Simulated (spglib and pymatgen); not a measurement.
```cif
data_In4S8Zn2
_chemical_formula_sum 'Zn2 In4 S8'
_space_group_name_H-M_alt 'P-3m1'
_space_group_IT_number 164
_space_group_name_Hall '-P 3 2"'
_cell_length_a 3.92909
_cell_length_b 3.92909
_cell_length_c 28.20689
_cell_angle_alpha 90.000
_cell_angle_beta 90.000
_cell_angle_gamma 120.000
loop_
_atom_site_label
_atom_site_type_symbol
_atom_site_symmetry_multiplicity
_atom_site_Wyckoff_symbol
_atom_site_fract_x
_atom_site_fract_y
_atom_site_fract_z
_atom_site_occupancy
Zn1 Zn 2 d 0.66667 0.33333 0.46360 1
In1 In 2 d 0.33333 0.66667 0.12452 1
In2 In 2 c 0.00000 0.00000 0.26771 1
S1 S 2 d 0.33333 0.66667 0.44463 1
S2 S 2 d 0.33333 0.66667 0.20998 1
S3 S 2 d 0.66667 0.33333 0.08390 1
S4 S 2 d 0.66667 0.33333 0.31037 1
```

Do the factor-group analysis of the Γ-point phonons.

Point group -3m, 14 atoms in the primitive cell, 42 modes. Γ = 7A1g + 7Eg + 7A2u + 7Eu. Acoustic: A2u + Eu. IR active: 6A2u + 6Eu. Raman active: 7A1g + 7Eg. Silent: none. (Labels as in phonopy's character tables, standard setting.)

State what symmetry allows for the dielectric, piezoelectric and elastic tensors.


| Property | Value |
|---|---|
| Point group | -3m |
| Centre of inversion | yes |
| Chiral (Sohncke) group | no |
| Spontaneous polarisation | forbidden |
| Dielectric tensor | 2 independent; non-zero ε11, ε22, ε33 |
| Piezoelectric tensor | all zero |
| Elastic tensor | 6 independent; non-zero C11, C12, C13, C14, C22, C23, C24, C33, C44, C55, C56, C66 |

(Cartesian frame: a along x, b in the xy plane; Voigt indices.)

Coordinates from mp-2352785 of the Materials Project (computed, not measured). Worked out with spglib and pymatgen to 0.01 Å.
